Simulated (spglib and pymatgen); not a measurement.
SrTaF7: a form to analyse

```cif
data_F14Sr2Ta2
_chemical_formula_sum 'Sr2 Ta2 F14'
_space_group_name_H-M_alt 'P21/m'
_space_group_IT_number 11
_space_group_name_Hall '-P 2yb'
_cell_length_a 4.86765
_cell_length_b 7.20049
_cell_length_c 6.71535
_cell_angle_alpha 90.000
_cell_angle_beta 94.221
_cell_angle_gamma 90.000
loop_
_space_group_symop_operation_xyz
  'x, y, z'
  '-x, -y, -z'
  '-x, y+1/2, -z'
  'x, -y+1/2, z'
loop_
_atom_site_label
_atom_site_type_symbol
_atom_site_symmetry_multiplicity
_atom_site_Wyckoff_symbol
_atom_site_fract_x
_atom_site_fract_y
_atom_site_fract_z
_atom_site_occupancy
Sr1 Sr 2 e 0.03137 0.25000 0.31595 1
Ta1 Ta 2 e 0.46329 0.25000 0.78246 1
F1 F 2 e 0.64490 0.25000 0.05351 1
F2 F 4 f 0.32231 0.52571 0.21443 1
F3 F 2 e 0.16152 0.25000 0.95301 1
F4 F 4 f 0.19210 0.07465 0.64072 1
F5 F 2 e 0.58410 0.25000 0.50519 1
```

Problem. Compute the powder pattern for Mo Kα radiation (λ = 0.71073 Å).

Solution. Simulated powder pattern, Mo Kα, λ = 0.71073 Å (kinematic, ideal powder, no thermal factors, no anomalous dispersion; the 30 strongest lines at most, above 1 %, up to 2θ = 45°):

| 2θ (°) | d (Å) | I/Imax (%) | hkl |
|---|---|---|---|
| 8.31 | 4.904 | 48 | (011) |
| 8.40 | 4.854 | 22 | (100) |
| 10.00 | 4.076 | 11 | (-1 0 1) |
| 11.33 | 3.600 | 63 | (020) |
| 11.50 | 3.547 | 100 | (-1 1 1) |
| 12.14 | 3.361 | 89 | (111) |
| 12.18 | 3.349 | 35 | (002) |
| 13.44 | 3.036 | 17 | (012) |
| 14.12 | 2.892 | 10 | (120) |
| 16.67 | 2.452 | 13 | (022) |
| 16.84 | 2.427 | 12 | (200) |
| 19.09 | 2.143 | 12 | (122) |
| 19.79 | 2.068 | 20 | (-1 3 1) |
| 20.17 | 2.029 | 34 | (131) |
| 20.34 | 2.013 | 32 | (220) |
| 20.42 | 2.005 | 18 | (-1 1 3) |
| 20.74 | 1.974 | 13 | (103) |
| 20.88 | 1.961 | 24 | (-2 1 2)+(-2 2 1) |
| 20.99 | 1.951 | 9.9 | (032) |
| 21.52 | 1.904 | 10 | (113) |
| 21.61 | 1.896 | 10 | (221) |
| 22.70 | 1.806 | 15 | (-1 2 3) |
| 22.77 | 1.800 | 17 | (040) |
| 23.12 | 1.773 | 14 | (-2 2 2) |
| 24.42 | 1.680 | 14 | (222) |
| 25.17 | 1.631 | 11 | (014) |
| 25.90 | 1.586 | 8.8 | (042) |
| 27.18 | 1.513 | 10 | (311) |
| 29.39 | 1.401 | 11 | (-2 1 4)+(241) |
| 30.34 | 1.358 | 8.6 | (-1 5 1) |

Coordinates from mp-555119 of the Materials Project (computed, not measured). (spglib and pymatgen; tolerance 0.01 Å.)
